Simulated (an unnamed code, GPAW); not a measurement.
# Screening of a field by 1T-CrTe2 under 2H-NbSTe, AA'

Aim: the dipole that a field along the normal induces in 1T-CrTe2 under 2H-NbSTe, AA'.

Calculated with GPAW 26.7.0 and the unnamed code; unnamed-code plane waves; layer without images along its normal, relaxation of atoms and in-plane cell, with D3(BJ) dispersion; PAW set soft_1, in the first sound run; inputs show where later runs differ.

### 1. The starting structure

The cell holds 6 atoms: 3 Te, 1 Cr, 1 Nb and 1 S. Cell: a = 3.655 Å, b = 3.655 Å, c = 25.884 Å, α = 90.0°, β = 90.0°, γ = 120.0°. Regions: layer 1: 1T-CrTe2, 3 atoms (2 Te and 1 Cr); layer 2: 2H-NbSTe, 3 atoms (1 Te, 1 Nb and 1 S). Vacuum lies along c.

### 2. Relaxing the atoms

The atoms are relaxed first, since the surface dipole, and with it the work function, follows the positions of the outer layers.

The input, input.yaml:

```yaml
crystal:
  lattice:
    - [3.655216, 0.0, 0.0]
    - [-1.827608, 3.1655099123, 0.0]
    - [0.0, 0.0, 25.8843712606]
  atoms:
    - { symbol: Te, position: [0.6666666667, 0.3333333333, 0.3090668079] }
    - { symbol: Cr, position: [0.0, 0.0, 0.3700182014], spin: 3.0 }
    - { symbol: Te, position: [0.3333333333, 0.6666666667, 0.430969595] }
    - { symbol: Te, position: [0.0, 0.0, 0.5584596532] }
    - { symbol: Nb, position: [0.3333333333, 0.6666666667, 0.6347759247] }
    - { symbol: S, position: [0.0, 0.0, 0.6909331921] }
  periodic: [true, true, false]
magnetization:
  spin_polarized: true
kpoints:
  mp_grid: { grid: [9, 9, 1] }
hamiltonian:
  xc: pbe
  dispersion: d3bj
  pseudopotentials: { kind: paw, paw: { folder: soft_1 } }
scf:
  occupations: { method: fermi_dirac, width: 0.05 }
relax:
  f_tol: 0.01
  max_steps: 90
  cell: {}
```

Command:

```console
$ dft run input.yaml --threads 4 --pin off --max-ram 8192MiB --backend cpu --events-out ev --progress --plain --runs-dir out
```

Numbers of over 12 decimals in the logs are rounded to 6 here.

The log of the run:

```text
Warning: crystal.periodic: the lattice vector that does not repeat stood 0.000° off the slab's normal, 25.884 Å along it as the deck builds it. The run solves the slab on a vector along the normal, 43.569 Å long, with every atom where it was (on the deck's vector they left 16.00 Å outside them, and the widest stretch free of ions among them is 3.30 Å). A fractional position that the run reports is one of the run's ce [...]
crystal.periodic: the lattice vector that does not repeat stood 0.000° off the slab's normal, 25.884 Å along it as the deck builds it. The run solves the slab on a vector along the normal, 43.569 Å long, with every atom where it was (on the deck's vector they left 16.00 Å outside them, and the widest stretch free of ions among them is 3.30 Å). A fractional position that the run reports is one of the run's cell, which [...]
Engine: dft, x86_64-unknown-linux-gnu
Pseudopotentials: kind: paw
Pseudopotential: Te, paw, valence charge 16, recommended cutoff 420 eV (normal), soft_1/Te.paw
Pseudopotential: Cr, paw, valence charge 14, recommended cutoff 420 eV (normal), soft_1/Cr.paw
Pseudopotential: Nb, paw, valence charge 13, recommended cutoff 420 eV (normal), soft_1/Nb.paw
Pseudopotential: S, paw, valence charge 6, recommended cutoff 420 eV (normal), soft_1/S.paw
Functional definition: PBE
  parameter kappa = 0.804
  parameter beta = 0.066725
  exchange = pbe_x(kappa = kappa, mu = beta*pi^2/3)
  correlation = pbe_c(beta = beta)
Crystal: 6 atoms, lattice volume = 504.117 Å³
Basis set: ecut = 420 eV, 9709 PW (Γ), exchange–correlation on 50×50×600 points (8 copies of the dense FFT grid, shifted against one another)
Bands: 51, of which v1, the nominal top of the filled ones, is band 41 counted from 1 (40 counted from 0)
Symmetry: 6 space group operations
Space group: P3m1 (ITA 156), of the structure as read, at distance tolerance 8.0e-5 Å
Magnetic group: BNS 156.49 (UNI 1279), of the structure as read, at distance tolerance 8.0e-5 Å
k-points: 12 of 81 (time reversal used)
Non-local potential: Te, projectors of the file, l = 0: 2, l = 1: 2, l = 2: 2, l = 3: 1
Non-local potential: Cr, projectors of the file, l = 0: 3, l = 1: 2, l = 2: 3, l = 3: 1
Non-local potential: Nb, projectors of the file, l = 0: 3, l = 1: 2, l = 2: 2, l = 3: 1
Non-local potential: S, projectors of the file, l = 0: 2, l = 1: 2, l = 2: 1
PAW form: soft (Blöchl's): semilocal exchange-correlation on the pseudo side does not see the compensation charge
PAW one-centre angular grid: Te, 590 points (default); XC on 64 Gauss nodes
PAW one-centre angular grid: Cr, 590 points (default); XC on 64 Gauss nodes
PAW one-centre angular grid: Nb, 590 points (default); XC on 64 Gauss nodes
PAW one-centre angular grid: S, 110 points (default); XC on 64 Gauss nodes
Initial density: superposition of atomic densities (neutral atoms: chi_scale 0, normalization atom)
Starting moments: Σ|m| = 3 μB on 1 of 6 sites
Initial wavefunctions: pseudopotential atomic-orbital guess
Functional: x = pbe(κ = 0.804, μ = 0.219515), c = pbe(β = 0.066725)
SCF iter   1: F=—  HF=-29779.537610 eV  |F-HF|=—  |Δ(HF+E_count)|=         —  Δρ=2.11e-2 (↑2.11e-2 ↓1.80e-2)  dr2=1.36e1  dr2_m=1.20e-1  M=2.406 μB ∫|m|=2.961 μB  β_m=0.30  ethr=3.10e-3  ⟨swp⟩=19.2  Hψ=8438  notcnv=0  defer=5
Mixer restart at iter 1: flushing history
preconditioner: auto → LDOS  [metal: Δε(μ)=0.013 eV  Ē_g=7.809 eV  σ=0.050 eV  W_gap=0.07  n_scr=56 (ndim 8)  ℏωp=9.8 eV  f_vac=0.685  D(μ)=5.83/eV (n_scr^D=20)]
spin=Collinear: LDOS preconditioning applied to the charge; magnetization (m = ρ↑ − ρ↓) channel mixes plain (no charge-response kernel on spin).
SCF iter   2: F=—  HF=-29778.012090 eV  |F-HF|=—  |Δ(HF+E_count)|=    1.53e0  Δρ=1.26e-2 (↑1.26e-2 ↓1.26e-2)  dr2=6.00e0  dr2_m=5.51e-2  M=2.318 μB ∫|m|=3.032 μB  β_m=0.50  ethr=3.10e-3  ⟨swp⟩=3.7  Hψ=2398  notcnv=0  defer=49
SCF iter   3: F=—  HF=-29777.196355 eV  |F-HF|=—  |Δ(HF+E_count)|=   8.16e-1  Δρ=4.52e-3 (↑4.23e-3 ↓4.52e-3)  dr2=8.28e-1  dr2_m=7.88e-3  M=2.248 μB ∫|m|=3.099 μB  β_m=0.60  ethr=3.10e-3  ⟨swp⟩=3.6  Hψ=2413  notcnv=0  defer=49
SCF iter   4: F=—  HF=-29777.196588 eV  |F-HF|=—  |Δ(HF+E_count)|=   2.33e-4  Δρ=2.36e-3 (↑2.36e-3 ↓2.32e-3)  dr2=2.10e-1  dr2_m=2.16e-3  M=2.246 μB ∫|m|=3.132 μB  β_m=0.74  ethr=1.02e-3  ⟨swp⟩=2.3  Hψ=1979  notcnv=0  defer=49
SCF iter   5: F=—  HF=-29777.195993 eV  |F-HF|=—  |Δ(HF+E_count)|=         —  Δρ=1.28e-3 (↑1.28e-3 ↓6.07e-4)  dr2=9.97e-2  dr2_m=2.11e-3  M=2.268 μB ∫|m|=3.209 μB  β_m=0.74  ethr=2.60e-4  ⟨swp⟩=3.3  Hψ=2074  notcnv=0  defer=49
SCF iter   6: F=—  HF=-29777.197103 eV  |F-HF|=—  |Δ(HF+E_count)|=   1.11e-3  Δρ=5.08e-4 (↑5.08e-4 ↓4.24e-4)  dr2=2.76e-2  dr2_m=3.47e-5  M=2.242 μB ∫|m|=3.208 μB  β_m=0.70  ethr=1.23e-4  ⟨swp⟩=1.9  Hψ=1652  notcnv=0  defer=49
SCF iter   7: F=—  HF=-29777.196865 eV  |F-HF|=—  |Δ(HF+E_count)|=   2.37e-4  Δρ=3.05e-4 (↑3.05e-4 ↓1.53e-4)  dr2=8.59e-3  dr2_m=9.77e-5  M=2.220 μB ∫|m|=3.218 μB  β_m=0.85  ethr=3.41e-5  ⟨swp⟩=1.9  Hψ=1611  notcnv=0  defer=49
SCF iter   8: F=—  HF=-29777.197067 eV  |F-HF|=—  |Δ(HF+E_count)|=   2.02e-4  Δρ=1.78e-4 (↑1.78e-4 ↓1.22e-4)  dr2=5.79e-4  dr2_m=8.18e-5  M=2.190 μB ∫|m|=3.246 μB  β_m=0.83  ethr=1.06e-5  ⟨swp⟩=2.1  Hψ=1662  notcnv=0  defer=49
SCF iter   9: F=—  HF=-29777.197301 eV  |F-HF|=—  |Δ(HF+E_count)|=   2.33e-4  Δρ=1.80e-4 (↑1.60e-4 ↓1.80e-4)  dr2=8.38e-5  dr2_m=1.30e-4  M=2.156 μB ∫|m|=3.273 μB  β_m=0.91  ethr=7.15e-7  ⟨swp⟩=2.9  Hψ=2014  notcnv=0  defer=49
SCF iter  10: F=—  HF=-29777.197673 eV  |F-HF|=—  |Δ(HF+E_count)|=   3.73e-4  Δρ=2.17e-4 (↑2.17e-4 ↓2.06e-4)  dr2=2.61e-5  dr2_m=2.06e-4  M=2.119 μB ∫|m|=3.313 μB  β_m=0.96  ethr=1.03e-7  ⟨swp⟩=3.0  Hψ=2582  notcnv=0  defer=49
SCF iter  11: F=—  HF=-29777.197817 eV  |F-HF|=—  |Δ(HF+E_count)|=   1.44e-4  Δρ=2.33e-4 (↑2.33e-4 ↓2.19e-4)  dr2=5.16e-5  dr2_m=2.35e-4  M=2.107 μB ∫|m|=3.326 μB  β_m=0.98  ethr=3.23e-8  ⟨swp⟩=3.0  Hψ=2031  notcnv=0  defer=49
SCF iter  12: F=—  HF=-29777.197903 eV  |F-HF|=—  |Δ(HF+E_count)|=   8.57e-5  Δρ=2.39e-4 (↑2.39e-4 ↓2.28e-4)  dr2=3.47e-5  dr2_m=2.52e-4  M=2.099 μB ∫|m|=3.333 μB  β_m=0.11  ethr=3.23e-8  ⟨swp⟩=2.2  Hψ=1579  notcnv=0  defer=49
SCF iter  13: F=-29777.198514 eV  HF=-29777.198195 eV  |F-HF|=3.19e-4  |Δ(HF+E_count)|=   2.92e-4  Δρ=2.65e-4 (↑2.65e-4 ↓2.52e-4)  dr2=5.83e-5  dr2_m=3.09e-4  M=2.076 μB ∫|m|=3.356 μB  β_m=0.10  ethr=3.23e-8  ⟨swp⟩=2.9  Hψ=2484  notcnv=0  defer=49
[...]
relax step   7: F+E_penalty+E_count = -29777.47311959 eV  Δ(F+E_penalty+E_count) = -7.677e-6 eV  max|allowed force component| = 1.076e-4 eV/Å  Δτ_max = 0.0013 Å  P = +0.000 N/m  Ω = 472.242 Å³  energy of the carried Pulay correction = +1.823e-3 eV  fix = [c, alpha, beta]  reactions: c +0.000 N/m  (6 SCF iters, dr2 threshold 8.86e-9 eV, accepted)
Basis set: ecut = 420 eV, 9151 PW (Γ), exchange–correlation on 48×48×600 points (8 copies of the dense FFT grid, shifted against one another)
Initial wavefunctions: pseudopotential atomic-orbital guess (no wavefunctions were taken with the density)
iter 1 solved again at ethr=2.42e-7 eV; its pass at ethr=3.10e-3 eV (dr2=1.96e-4 eV) is discarded
SCF iter   1: F=—  HF=-29777.471309 eV  |F-HF|=—  |Δ(HF+E_count)|=         —  Δρ=3.43e-5 (↑3.43e-5 ↓2.13e-5)  dr2=4.58e-5  dr2_m=7.85e-7  M=1.949 μB ∫|m|=3.716 μB  β_m=0.65  ethr=2.42e-7  ⟨swp⟩=6.7  Hψ=14051  notcnv=0
preconditioner: auto → LDOS  [metal: Δε(μ)=0.063 eV  Ē_g=7.442 eV  σ=0.050 eV  W_gap=0.30  n_scr=22 (ndim 8)  ℏωp=10.1 eV  f_vac=0.686  D(μ)=3.56/eV (n_scr^D=16)]
spin=Collinear: LDOS preconditioning applied to the charge; magnetization (m = ρ↑ − ρ↓) channel mixes plain (no charge-response kernel on spin).
SCF iter   2: F=—  HF=-29777.471304 eV  |F-HF|=—  |Δ(HF+E_count)|=   5.15e-6  Δρ=1.37e-5 (↑1.37e-5 ↓1.06e-5)  dr2=1.14e-5  dr2_m=3.48e-8  M=1.949 μB ∫|m|=3.716 μB  β_m=0.57  ethr=5.66e-8  ⟨swp⟩=1.8  Hψ=1433  notcnv=0
SCF iter   3: F=—  HF=-29777.471304 eV  |F-HF|=—  |Δ(HF+E_count)|=   3.33e-8  Δρ=6.43e-6 (↑5.36e-6 ↓6.43e-6)  dr2=4.00e-7  dr2_m=1.38e-7  M=1.949 μB ∫|m|=3.716 μB  β_m=0.64  ethr=1.40e-8  ⟨swp⟩=2.0  Hψ=1442  notcnv=0
SCF iter   4: F=—  HF=-29777.471305 eV  |F-HF|=—  |Δ(HF+E_count)|=   5.56e-7  Δρ=2.58e-6 (↑1.68e-6 ↓2.58e-6)  dr2=3.91e-8  dr2_m=1.73e-8  M=1.949 μB ∫|m|=3.716 μB  β_m=0.70  ethr=4.94e-10  ⟨swp⟩=3.2  Hψ=2206  notcnv=0
SCF iter   5: F=—  HF=-29777.471305 eV  |F-HF|=—  |Δ(HF+E_count)|=   1.48e-7  Δρ=5.91e-7 (↑5.91e-7 ↓5.51e-7)  dr2=7.81e-9  dr2_m=7.34e-10  M=1.949 μB ∫|m|=3.717 μB  β_m=0.67  ethr=4.83e-11  ⟨swp⟩=3.7  Hψ=2957  notcnv=0
SCF iter   6: F=—  HF=-29777.471305 eV  |F-HF|=—  |Δ(HF+E_count)|=   2.40e-9  Δρ=2.60e-7 (↑2.60e-7 ↓2.30e-7)  dr2=1.33e-9  dr2_m=2.11e-10  M=1.949 μB ∫|m|=3.717 μB  β_m=0.67  ethr=9.65e-12  ⟨swp⟩=3.0  Hψ=2322  notcnv=0
SCF iter   7: F=—  HF=-29777.471305 eV  |F-HF|=—  |Δ(HF+E_count)|=   1.69e-9  Δρ=1.36e-7 (↑1.36e-7 ↓1.19e-7)  dr2=1.35e-10  dr2_m=6.79e-11  M=1.949 μB ∫|m|=3.717 μB  β_m=0.83  ethr=1.64e-12  ⟨swp⟩=3.6  Hψ=2433  notcnv=0
SCF iter   8: F=—  HF=-29777.471305 eV  |F-HF|=—  |Δ(HF+E_count)|=  7.28e-10  Δρ=5.82e-8 (↑5.82e-8 ↓4.61e-8)  dr2=2.74e-11  dr2_m=7.35e-12  M=1.949 μB ∫|m|=3.717 μB  β_m=0.76  ethr=1.00e-12  ⟨swp⟩=2.6  Hψ=1781  notcnv=0
SCF iter   9: F=—  HF=-29777.471305 eV  |F-HF|=—  |Δ(HF+E_count)|=  7.28e-11  Δρ=1.49e-8 (↑1.49e-8 ↓1.42e-8)  dr2=5.11e-12  dr2_m=3.31e-13  M=1.949 μB ∫|m|=3.717 μB  β_m=0.76  ethr=1.00e-12  ⟨swp⟩=1.7  Hψ=1412  notcnv=0
SCF iter  10: F=-29777.471305 eV  HF=-29777.471305 eV  |F-HF|=1.13e-10  |Δ(HF+E_count)|=  3.35e-10  Δρ=1.28e-8 (↑1.28e-8 ↓7.77e-9)  dr2=4.22e-12  dr2_m=9.08e-14  M=1.949 μB ∫|m|=3.717 μB  ethr=1.00e-12  ⟨swp⟩=8.0  Hψ=6988  notcnv=0
WARN: dispersion: an atom stands within reach of a switch of its C6 between two reference coordination numbers of its element: through that C6 alone, e_disp changes by 0.025 eV or more while the distances to its neighbours run over a stretch of 0.05 Å that contains this geometry (sites counted from 0 in the run's list of atoms or, in a supercell that it derives, in that cell's: here a list of 6) — site 1 (Cr): coordination number 6.033 (about 5.83 to 6.24 with every neighbour 0.05 Å farther or nearer), switch near 6.223 between the references 1.827 (weight 1.00) and 10.619 (weight 0.00), e_disp changing by some 0.16 eV. [rest of the remark cut]
SCF 8 converged in 10 iterations: F = -29777.471305 eV  dr2 = 4.22e-12
relax step   8: F+E_penalty+E_count = -29777.47130491 eV  Δ(F+E_penalty+E_count) = +1.815e-3 eV  max|allowed force component| = 3.898e-4 eV/Å  Δτ_max = 0.0000 Å  P = +0.000 N/m  Ω = 472.242 Å³  fix = [c, alpha, beta]  reactions: c +0.000 N/m  stress off target by 9.85e-5 N/m on what of the cell is left free  SCF on the basis re-selected at this cell (its energy is not comparable with the rows above)  (10 SCF iters)
basis re-selected at this cell: Δ(F+E_penalty+E_count) = +1.815e-3 eV, ΔP = -0.000 N/m vs the last step (what re-selecting the basis moved, of the pressure what is left beyond the Pulay correction that the steps carried, after the strain that the cell walked since its last selection, with what the two solves' SCF thresholds leave and, on support functions, any second-order correction that the steps lacked; it is no measure of the basis error at this ecutwfc). The dense FFT grid was sized anew with the basis: this SCF ran on 24×24×300 points, the steps before it on 25×25×300, so part of this shift can come from that change (see relax.cell in the input reference). [rest of the remark cut]
SCF converged after 10 iterations
Magnetization: 1.9492 μB (41.4746 up, 39.5254 down)
Absolute magnetization: 3.7208 μB (∫|ρ↑−ρ↓|, with the PAW one-centre terms)
Spin contamination: 0.7354 ħ² per cell (⟨S²⟩ above its minimum at these occupations)
Per-site moments (μB) at R_I (Å): [(-0.105906, 1.103060), (2.581709, 1.098294), (-0.097433, 1.098294), (-0.016791, 1.165009), (-0.257162, 1.018251), (-0.037645, 1.018251)]
Free energy (F): -29777.471305 eV
Harris-Foulkes:  -29777.471305 eV  (|F-HF|=1.13e-10)
Internal energy: -29777.440131 eV  (E = F + TS)
E sigma→0 (E₀):  -29777.455718 eV
Entropy (-TS):   -0.031173 eV (-5.196 meV/atom)
Fermi energy:    -5.179425 eV
--- Per-component energies (eV) ---
  E_band       = -2368.956806
  E_kinetic    = 1298.319029
  E_local      = -388264.214094  (includes V_loc(G=0)·N_el)
  E_nonlocal   = 374.708541
  E_hartree    = 193275.472814
  E_xc         = -737.078333
  E_vxc        = -735.521807  (∫ρ·V_xc dr)
  E_paw        = -18928.372422  (= ΣΔE_a)
  E_vpaw       = -1593.194861  (= ΣTr[D̂ρ^β])
  E_aug_tail   = 0.001081  (compensation charges beyond the density's cutoff)
  E_ewald      = 183206.347336
  E_disp       = -2.624083  (pairwise vdW)
  E_smearing   = -0.031173  (= −TS)
  E_closure    = 0.000000  (closes the sum)
  Σ components = -29777.471305   (vs F -29777.471305, Δ=0.00e0)
--- Forces (eV/Å), atoms counted from 1 ---
  atom   1  Te    -0.00000000     0.00000000    -0.00036755
  atom   2  Cr     0.00000000    -0.00000000     0.00007121
  atom   3  Te     0.00000000     0.00000000     0.00038981
  atom   4  Te    -0.00000000     0.00000000    -0.00027119
  atom   5  Nb    -0.00000000     0.00000000    -0.00016463
  atom   6  S     -0.00000000     0.00000000     0.00034249
  max |Σ_I F_I| component: 1.34e-7 eV/Å
--- 2D stress c σ (N/m, compression-positive) ---
        0.000099       0.000000       0.000000
        0.000000       0.000099       0.000000
        0.000000       0.000000       0.000000
  P = ½ c Tr σ = 0.0001 N/m
--- Relaxed structure (7 steps of the walk, 6 accepted, 1 SCFs on fresh bases) ---
  F+E_penalty+E_count = -29777.47130491 eV   max|allowed force component| = 3.898e-4 eV/Å   (the final SCF, on the basis selected at the relaxed cell)
  cell:  # Å, volume = 472.2417 Å³
    - [3.537768, 0, 0]
    - [-1.768884, 3.063797, 0]
    - [0, 0, 43.568743]
  atoms:
    - { symbol: Te, position: [0.666667, 0.333333, 0.179876] }
    - { symbol: Cr, position: [-2.4758207081811984e-17, -6.341074317718379e-18, 0.219489] }
    - { symbol: Te, position: [0.333333, 0.666667, 0.258691] }
    - { symbol: Te, position: [-2.4321736849479482e-17, -5.468133853053389e-18, 0.333157] }
    - { symbol: Nb, position: [0.333333, 0.666667, 0.377926] }
    - { symbol: S, position: [-2.4861236382225495e-17, -6.54713291854541e-18, 0.409742] }
```

It took 4 min on 4 threads of Intel Xeon Platinum 8259CL at 2.50GHz (Skylake/Cascade Lake), shared host; peak memory 1.3 GiB.

The steps of the relaxation:

| step | energy less that of the first step (eV) | largest force component (eV/Å) | volume (Å³) |
| --- | --- | --- | --- |
| 1 | 0.0000 | 1.1358 | 504.12 |
| 2 | -0.1825 | 0.9874 | 481.49 |
| 3 | -0.2537 | 0.2854 | 471.20 |
| 4 | -0.2465 | 0.1773 | 471.31 |
| 5 | -0.2630 | 0.0243 | 472.11 |
| 6 | -0.2630 | 0.0119 | 472.22 |
| 7 | -0.2630 | 0.0001 | 472.24 |
| 8* | -0.2612 | 0.0004 | 472.24 |

Relaxation steps marked * repeat the geometry before them on a plane-wave basis chosen anew for their cell, so energy and pressure can jump there. Relaxation step 4 was tried and not accepted.

The run keeps the 6 symmetry operations that it works with, so distortions that break them were not tested.

| cell as run | before | after | change |
| --- | --- | --- | --- |
| a (Å) | 3.655 | 3.538 | -3.2 % |
| b (Å) | 3.655 | 3.538 | -3.2 % |

The atoms that moved most (Å, along periodic axes as changes of fractional coordinates times the final cell, across vacuum about the mean position):

| atom | dx | dy | dz | length |
| --- | --- | --- | --- | --- |
| Te1 | 0.000 | 0.000 | -0.163 | 0.163 |
| Te3 | 0.000 | 0.000 | 0.115 | 0.115 |
| Te4 | 0.000 | 0.000 | 0.060 | 0.060 |
| Nb5 | 0.000 | 0.000 | 0.035 | 0.035 |
| S6 | 0.000 | 0.000 | -0.032 | 0.032 |
| Cr2 | 0.000 | 0.000 | -0.015 | 0.015 |

Final coordinates:

```cif
data_structure
_symmetry_space_group_name_H-M 'P 1'
_symmetry_Int_Tables_number 1
_cell_length_a 3.5378
_cell_length_b 3.5378
_cell_length_c 43.5687
_cell_angle_alpha 90.000
_cell_angle_beta 90.000
_cell_angle_gamma 120.000
_cell_volume 472.24
loop_
_atom_site_label
_atom_site_type_symbol
_atom_site_fract_x
_atom_site_fract_y
_atom_site_fract_z
_atom_site_occupancy
Te1 Te 0.66667 0.33333 0.17988 1
Cr2 Cr 0.00000 0.00000 0.21949 1
Te3 Te 0.33333 0.66667 0.25869 1
Te4 Te 0.00000 0.00000 0.33316 1
Nb5 Nb 0.33333 0.66667 0.37793 1
S6 S 0.00000 0.00000 0.40974 1
```

Numbers from this step:

* free energy: -29777.4713 eV
* smearing term TS: 0.03117 eV
* magnetization: 1.949 μB
* absolute magnetization: 3.721 μB
* site moments: -0.1059, 2.582, -0.09743, -0.01679, -0.2572, -0.03764 μB
* symmetry operations: 6

Site moment by atom:

| atom | site moment (μB) |
| --- | --- |
| Te1 | -0.11 |
| Cr2 | 2.58 |
| Te3 | -0.10 |
| Te4 | -0.02 |
| Nb5 | -0.26 |
| S6 | -0.04 |

The relaxation lowered the energy of the cell by 0.261 eV.

(Part 1 of 3 ends here.)

[Logs are printed without paths, hosts, clocks, repeated set-up lines and the standing remarks that a program may print on its own settings, such as how far it seeks lower states.]

[Hosts, paths, dates, database ids (printed as entryN), source tags and the programs' standing remarks are cut or masked in the printed files.]
